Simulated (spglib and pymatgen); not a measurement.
Space group P4/mnc (No. 128); a = 7.645 Å, b = 7.645 Å, c = 11.978 Å, α = 90.00°, β = 90.00°, γ = 90.00°

```csv
atom,site,symmetry,x,y,z
K,4d,2.22,0.0000,0.5000,0.2500
Pt,2a,4/m..,0.0000,0.0000,0.0000
I,8h,m..,0.1939,0.2957,0.0000
I,4e,4..,0.0000,0.0000,0.2250
```

Problem. Compute the powder pattern for Cu Kα radiation (λ = 1.54184 Å).

Solution. Simulated powder pattern, Cu Kα, λ = 1.54184 Å (kinematic, ideal powder, no thermal factors, no anomalous dispersion; the 30 strongest lines at most, above 1 %, up to 2θ = 90°):

| 2θ (°) | d (Å) | I/Imax (%) | hkl |
|---|---|---|---|
| 13.74 | 6.444 | 100 | (101) |
| 14.79 | 5.989 | 48 | (002) |
| 16.40 | 5.405 | 53 | (110) |
| 26.06 | 3.419 | 30 | (210) |
| 27.12 | 3.287 | 31 | (211) |
| 27.69 | 3.222 | 91 | (202) |
| 29.84 | 2.994 | 64 | (004) |
| 30.10 | 2.969 | 42 | (212) |
| 33.15 | 2.703 | 72 | (220) |
| 34.23 | 2.619 | 13 | (114) |
| 37.19 | 2.417 | 36 | (310) |
| 39.42 | 2.286 | 19 | (105) |
| 40.03 | 2.253 | 19 | (214) |
| 43.34 | 2.088 | 14 | (321) |
| 45.19 | 2.006 | 53 | (224) |
| 46.28 | 1.962 | 20 | (215) |
| 47.58 | 1.911 | 16 | (400) |
| 48.39 | 1.881 | 28 | (314) |
| 49.14 | 1.854 | 13 | (410) |
| 49.76 | 1.832 | 8.6 | (411) |
| 51.60 | 1.771 | 23 | (412) |
| 51.66 | 1.769 | 10 | (206) |
| 57.18 | 1.611 | 16 | (404) |
| 58.10 | 1.588 | 14 | (325) |
| 58.56 | 1.576 | 16 | (414) |
| 63.44 | 1.466 | 9.7 | (415) |
| 69.15 | 1.359 | 9.5 | (416) |
| 72.03 | 1.311 | 13 | (530) |
| 72.12 | 1.310 | 9.3 | (228) |
| 79.87 | 1.201 | 17 | (534) |

Structure: Materials Project mp-28247, relaxed with DFT. By spglib and pymatgen, symprec 0.01 Å.
